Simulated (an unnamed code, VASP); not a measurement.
# BP in two plane-wave programs, part 2 of 2

One calculation is typed for both programs; each brings its own data sets and cutoff. How far apart do they land?

VASP 6.6.1 and the unnamed code.

So far: Set-up; the unnamed code: G0W0 gap, PBE.

In doubt: GW ran without a cut-off Coulomb interaction for the vacuum, so the values of those runs are not to be relied on.

## Step 3: VASP: G0W0 gap, PBE

Level of this step: G0W0 on PBE; plane waves and PAW (B_GW, P_GW) (VASP).

The same cell, functional and mesh now go to VASP, with its own data sets and cutoff.

Lines of VASP's logs that name or quote its potential files are left out.

The run reads the wave functions of an earlier VASP run, which isn't shown here.

File INCAR:

```
SYSTEM = BP
PREC = Accurate
ENCUT = 340
ISMEAR = 0
SIGMA = 0.01
LREAL = .FALSE.
GGA = PE
NBANDS = 328
ALGO = EVGW0
NELMGW = 1
ENCUTGW = 90
NOMEGA = 48
PRECFOCK = Fast
NBANDSGW = 16
LWAVE = .FALSE.
LCHARG = .FALSE.
```

File POSCAR:

```
BP
1.0
    3.0907006461      0.0000000000      0.0000000000
   -1.5453503230      2.6766252750      0.0000000000
    0.0000000000      0.0000000000     20.0000000000
B P
1 1
Direct
    0.3333333333      0.6666666667      0.4998728456
    0.6666666667      0.3333333333      0.5001271544
```

File KPOINTS:

```
Automatic mesh
0
Gamma
9 9 1
0 0 0
```

PAW data sets: B_GW and P_GW (PBE family, release 64).

On the command line:

```console
$ mpirun -np 8 vasp_std
```

Numbers of over 12 decimals in the logs are rounded to 6 here.

What it wrote:

```text
[banner, memory and clock lines left out]
running    8 mpi-ranks, on    1 nodes
 distrk:  each k-point on    8 cores,    1 groups
 distr:  one band on    1 cores,    8 groups

 POSCAR found type information on POSCAR B P
 POSCAR found :  2 types and       2 ions
|                                                                             |
|           W    W    AA    RRRRR   N    N  II  N    N   GGGG   !!!           |
|           W    W   A  A   R    R  NN   N  II  NN   N  G    G  !!!           |
|           W    W  A    A  R    R  N N  N  II  N N  N  G       !!!           |
|           W WW W  AAAAAA  RRRRR   N  N N  II  N  N N  G  GGG   !            |
|           WW  WW  A    A  R   R   N   NN  II  N   NN  G    G                |
|           W    W  A    A  R    R  N    N  II  N    N   GGGG   !!!           |
|                                                                             |
|     For optimal performance we recommend to set                             |
|       NCORE = 2 up to number-of-cores-per-socket                            |
|     NCORE specifies how many cores store one orbital (NPAR=cpu/NCORE).      |
|     This setting can greatly improve the performance of VASP for DFT.       |
|     The default, NCORE=1 might be grossly inefficient on modern             |
|     multi-core architectures or massively parallel machines. Do your        |
|     Unfortunately you need to use the default for GW and RPA                |
|     calculations (for HF NCORE is supported but not extensively tested      |
|     yet).                                                                   |
|                                                                             |

|                                                                             |
|           W    W    AA    RRRRR   N    N  II  N    N   GGGG   !!!           |
|           W    W   A  A   R    R  NN   N  II  NN   N  G    G  !!!           |
|           W    W  A    A  R    R  N N  N  II  N N  N  G       !!!           |
|           W WW W  AAAAAA  RRRRR   N  N N  II  N  N N  G  GGG   !            |
|           WW  WW  A    A  R   R   N   NN  II  N   NN  G    G                |
|           W    W  A    A  R    R  N    N  II  N    N   GGGG   !!!           |
|                                                                             |
|     The default for ENCUTGWSOFT is different in this version of VASP.       |
|     please manually set ENCUTGWSOFT =90 in the INCAR file.                  |
|                                                                             |

 LDA part: xc-table for (Slater+PW92), standard interpolation
 found WAVECAR, reading the header
 POSCAR, INCAR and KPOINTS ok, starting setup
 FFT: planning ... GRIDC
 FFT: planning ... GRID_SOFT
 FFT: planning ... GRID
 reading WAVECAR
 the WAVECAR file was read successfully
 initial charge from wavefunction

 The Fermi energy was updated, please check that it is located mid-gap
 values below the HOMO (VB) or above the LUMO (CB) will cause erroneous energies
 E-fermi :  -2.8877

 calculate exact exchange contribution
 the WAVEDER file was read successfully
energies w=
    0.000    0.000    0.315    0.000    0.629    0.000    0.941    0.000
    1.248    0.000    1.552    0.000    1.850    0.000    2.143    0.000
    2.430    0.000    2.712    0.000    2.989    0.000    3.262    0.000
    3.530    0.000    3.796    0.000    4.059    0.000    4.321    0.000
    4.582    0.000    4.844    0.000    5.108    0.000    5.376    0.000
    5.648    0.000    5.925    0.000    6.211    0.000    6.507    0.000
    6.814    0.000    7.135    0.000    7.474    0.000    7.833    0.000
    8.216    0.000    8.629    0.000    9.077    0.000    9.566    0.000
   10.108    0.000   10.711    0.000   11.391    0.000   12.167    0.000
   13.065    0.000   14.117    0.000   15.373    0.000   16.901    0.000
   18.803    0.000   21.239    0.000   24.469    0.000   28.956    0.000
   35.595    0.000   46.397    0.000   66.974    0.000  121.224    0.000
 responsefunction array rank=     352
 LDA part: xc-table for (Slater+PW92), standard interpolation

 allocating   6 responsefunctions rank=   352
 shmem allocating  48 responsefunctions rank=   352
 response function shared by NCSHMEM nodes    1
 Doing            6  frequencies on each core in blocks of           48
NQ=   1    0.0000    0.0000    0.0000,
|.........|.........|.........|.........|.........|.........|.........|.........
 performed        335000 updates of chi_q(r,r)
 total number of BLAS operations        327.31 Gflops
NQ=   2    0.1111    0.0000    0.0000,
|.........|.........|.........|.........|.........|.........|.........|.........
 performed       1111000 updates of chi_q(r,r)
 total number of BLAS operations       1028.83 Gflops
NQ=   3    0.2222    0.0000    0.0000,
|.........|.........|.........|.........|.........|.........|.........|.........
 performed       1887000 updates of chi_q(r,r)
 total number of BLAS operations       1697.35 Gflops
NQ=   4    0.3333    0.0000    0.0000,
|.........|.........|.........|.........|.........|.........|.........|.........
 performed       2663000 updates of chi_q(r,r)
 total number of BLAS operations       2357.73 Gflops
NQ=   5    0.4444    0.0000    0.0000,
|.........|.........|.........|.........|.........|.........|.........|.........
 performed       3439000 updates of chi_q(r,r)
 total number of BLAS operations       2986.11 Gflops
NQ=   6    0.1111    0.1111    0.0000,
|.........|.........|.........|.........|.........|.........|.........|.........
 performed       4310000 updates of chi_q(r,r)
 total number of BLAS operations       3777.64 Gflops
NQ=   7    0.2222    0.1111    0.0000,
|.........|.........|.........|.........|.........|.........|.........|.........
 performed       5370000 updates of chi_q(r,r)
 total number of BLAS operations       4690.06 Gflops
NQ=   8    0.3333    0.1111    0.0000,
|.........|.........|.........|.........|.........|.........|.........|.........
 performed       6430000 updates of chi_q(r,r)
 total number of BLAS operations       5531.59 Gflops
NQ=   9    0.4444    0.1111    0.0000,
|.........|.........|.........|.........|.........|.........|.........|.........
 performed       7301000 updates of chi_q(r,r)
 total number of BLAS operations       6210.04 Gflops
NQ=  10    0.2222    0.2222    0.0000,
|.........|.........|.........|.........|.........|.........|.........|.........
 performed       8172000 updates of chi_q(r,r)
 total number of BLAS operations       6941.68 Gflops
NQ=  11    0.3333    0.2222    0.0000,
|.........|.........|.........|.........|.........|.........|.........|.........
 performed       9232000 updates of chi_q(r,r)
 total number of BLAS operations       7751.45 Gflops
NQ=  12    0.3333    0.3333    0.0000,
|.........|.........|.........|.........|.........|.........|.........|.........
 performed       9683000 updates of chi_q(r,r)
 total number of BLAS operations       8050.96 Gflops
 resolving degeneracies of screened two electron integrals

 calculate QP shifts <psi_nk| G(iteration)W_0 |psi_nk>: iteration 1
 entering main loop
```

Hardware: 8 MPI ranks of Intel Xeon 6975P-C (Granite Rapids), shared host.

From OUTCAR (step 3):

```text
ion  position               nearest neighbor table
   1  0.333  0.667  0.500-   2 1.78   2 1.78   2 1.78
   2  0.667  0.333  0.500-   1 1.78   1 1.78   1 1.78

  LATTYP: Found a hexagonal cell.
 ALAT       =     3.0907006461
 C/A-ratio  =     6.4710246284

 Subroutine GETGRP returns: Found  6 space group operations
 (whereof  6 operations were pure point group operations)

The static configuration has the point symmetry C_3v.

 Found     12 irreducible k-points:

   k-points           NKPTS =     12   k-points in BZ     NKDIM =     81   number of bands    NBANDS=    328

   dimension x,y,z NGX =    20 NGY =   20 NGZ =  120
   dimension x,y,z NGXF=    40 NGYF=   40 NGZF=  240

   ENCUT  =  340.0 eV  24.99 Ry    5.00 a.u.   4.65  4.65 30.07*2*pi/ulx,y,z

   NELECT =       8.0000    total number of electrons

  energy-cutoff  :      340.00
  volume of cell :      165.45
      direct lattice vectors                 reciprocal lattice vectors
     3.090700646  0.000000000  0.000000000     0.323551231  0.186802391  0.000000000
    -1.545350323  2.676625275  0.000000000     0.000000000  0.373604781  0.000000000
     0.000000000  0.000000000 20.000000000     0.000000000  0.000000000  0.050000000

 k-points in reciprocal lattice and weights: Automatic mesh
   0.00000000  0.00000000  0.00000000       0.012
   0.11111111  0.00000000  0.00000000       0.074
   0.22222222  0.00000000  0.00000000       0.074
   0.33333333  0.00000000  0.00000000       0.074
   0.44444444  0.00000000  0.00000000       0.074
   0.11111111  0.11111111  0.00000000       0.074
   0.22222222  0.11111111  0.00000000       0.148
   0.33333333  0.11111111  0.00000000       0.148
   0.44444444  0.11111111  0.00000000       0.074
   0.22222222  0.22222222  0.00000000       0.074
   0.33333333  0.22222222  0.00000000       0.148
   0.33333333  0.33333333  0.00000000       0.025

 E-fermi :  -2.8877

 QP shifts <psi_nk| G(iteration)W_0 |psi_nk>: iteration 1
 for sc-GW calculations column KS-energies equals QP-energies in previous step
 and V_xc(KS)=  KS-energies - (<T + V_ion + V_H > + <T+V_H+V_ion>^1  + <V_x>^1)
 k-point   1 :       0.0000    0.0000    0.0000
  band No.  KS-energies  QP-energies   sigma(KS)   V_xc(KS)     V^pw_x(r,r')   Z            occupation Imag(sigma)
      1     -17.6061     -18.0996     -13.3658     -12.5409     -20.7198       0.5983       2.0000       1.4820
      2      -7.9453      -8.4884     -11.1920     -10.3234     -14.3206       0.6253       2.0000       0.4278
      3      -4.8765      -5.3746     -14.6238     -13.8998     -16.5708       0.6880       2.0000       0.1076
      4      -4.8765      -5.3746     -14.6238     -13.8998     -16.5708       0.6880       2.0000       0.1076
      5       0.2325       0.2764      -4.0054      -4.0620      -1.4830       0.7779       0.0000      -0.0959
      6       1.4175       1.1993      -1.8136      -1.5531      -0.3113       0.8376       0.0000      -0.0720
      7       1.7057       2.5599     -11.0004     -12.2247      -6.7063       0.6978       0.0000      -0.1070
      8       1.7057       2.5599     -11.0004     -12.2247      -6.7063       0.6978       0.0000      -0.1070
    ...

 k-point   2 :       0.1111    0.0000    0.0000
  band No.  KS-energies  QP-energies   sigma(KS)   V_xc(KS)     V^pw_x(r,r')   Z            occupation Imag(sigma)
      1     -17.4014     -17.8996     -13.3929     -12.5573     -20.6510       0.5963       2.0000       1.4412
      2      -7.7221      -8.2610     -11.2171     -10.3455     -14.2082       0.6183       2.0000       0.3936
      3      -5.8000      -6.3182     -14.4362     -13.6626     -16.6823       0.6699       2.0000       0.1282
      4      -5.2600      -5.7699     -14.5165     -13.7689     -16.5646       0.6820       2.0000       0.1092
      5       0.4635       0.5373      -4.2567      -4.3524      -1.6514       0.7724       0.0000      -0.0979
      6       1.4258       2.2067     -10.4625     -11.5705      -6.3399       0.7049       0.0000      -0.0991
      7       1.6715       1.4543      -1.8293      -1.5699      -0.3122       0.8372       0.0000      -0.0735
      8       2.0215       1.5246      -1.0114      -0.4494      -0.1632       0.8841       0.0000      -0.0536
    ...

 k-point   3 :       0.2222    0.0000    0.0000
  band No.  KS-energies  QP-energies   sigma(KS)   V_xc(KS)     V^pw_x(r,r')   Z            occupation Imag(sigma)
      1     -16.7965     -17.3094     -13.4657     -12.6095     -20.4482       0.5990       2.0000       1.3410
      2      -7.7924      -8.3601     -14.1468     -13.2855     -17.1787       0.6591       2.0000       0.2497
      3      -7.0620      -7.5890     -11.2651     -10.4166     -13.8613       0.6210       2.0000       0.3159
      4      -6.0123      -6.5504     -14.3838     -13.5849     -16.6810       0.6736       2.0000       0.1179
      5       0.7150       1.4127     -10.0039     -10.9851      -6.0194       0.7111       0.0000      -0.0930
      6       1.3256       1.4469      -4.6840      -4.8417      -1.9454       0.7697       0.0000      -0.1046
      7       2.4062       2.2568      -2.4347      -2.2530      -0.6140       0.8226       0.0000      -0.1056
      8       2.7946       2.2887      -0.9717      -0.4003      -0.1297       0.8853       0.0000      -0.0567
    ...

 k-point   4 :       0.3333    0.0000    0.0000
  band No.  KS-energies  QP-energies   sigma(KS)   V_xc(KS)     V^pw_x(r,r')   Z            occupation Imag(sigma)
      1     -15.8331     -16.3793     -13.5926     -12.7107     -20.1319       0.6194       2.0000       1.2116
      2      -9.9471     -10.5509     -13.8997     -12.9675     -17.8492       0.6476       2.0000       0.4440
      3      -6.6609      -7.2234     -14.3175     -13.4728     -16.8516       0.6659       2.0000       0.1233
      4      -6.0077      -6.5274     -11.3694     -10.5572     -13.2665       0.6399       2.0000       0.2035
      5       0.2455       0.9850     -10.6221     -11.6577      -6.5707       0.7140       0.0000      -0.0869
      6       0.4285       0.8937     -10.1603     -10.8397      -5.8807       0.6847       0.0000      -0.2463
      7       2.4857       2.5367      -4.2012      -4.2676      -1.4389       0.7671       0.0000      -0.1330
      8       3.7093       3.5017      -1.9829      -1.7331      -0.3387       0.8313       0.0000      -0.0972
    ...

[... 4 further parts left out ...]
```

## Step 4: Side by side

Known differences besides the potentials themselves: the two programs' PAW sets differ in cores and partial waves; the cutoff is 420 eV in the unnamed code and 340 eV in VASP; VASP leaves aspherical gradient terms in its spheres out (LASPH is not set), the unnamed code keeps them; the unnamed code integrates over frequency by contour deformation, VASP on a grid of NOMEGA points. Total energies have different zeros and are not compared.

Both answers:

```csv
quantity,unnamed code,VASP,difference
G0W0 gap on the mesh (eV),1.21,1.54,-0.33
PBE gap under it (eV),0.75,0.76,-0.01
```

## Step 5: Further runs

Further runs change the set-up of one program: the unnamed code's method, potentials or start, or VASP's data sets, cutoff or form of LDA. The table gives the unnamed code less VASP for each quantity, since a change that brings one quantity closer may part another.

```csv
run,G0W0 gap on the mesh (eV),PBE gap under it (eV)
as above,-0.33,-0.0068
The unnamed code's larger PAW set (cutoff 760 eV),-0.33,-0.0054
norm-conserving potentials (cutoff 1116 eV),-0.30,0.0047
```

Wall times of the further runs, in the table's order: the unnamed code 3.3 min and the unnamed code 4.7 min, on 4 threads of Arm Neoverse V2, shared host.

## Step 6: Summary of results

```
difference in G0W0 gap on the mesh (G0W0 gap, PBE) : -0.33 eV
```

The difference in G0W0 gap on the mesh is -0.33 eV (G0W0 gap, PBE), beyond the 0.15 eV picked in this series as the mark of a large difference. G0W0 gap, PBE, norm-conserving potentials (cutoff 1116 eV): the difference in PBE gap under it goes from -0.0068 to 0.0047 eV. Such differences can come from data sets, numerical settings and the points named under the comparisons, not from the functional's error against experiment.

[Lines on the potential files, build, host, timing and source positions are cut from VASP's logs without a mark.]

[Logs are printed without paths, hosts, clocks, repeated set-up lines and the standing remarks that a program may print on its own settings, such as how far it seeks lower states.]

[Hosts, paths, dates, database ids (printed as entryN), source tags and the programs' standing remarks are cut or masked in the printed files.]
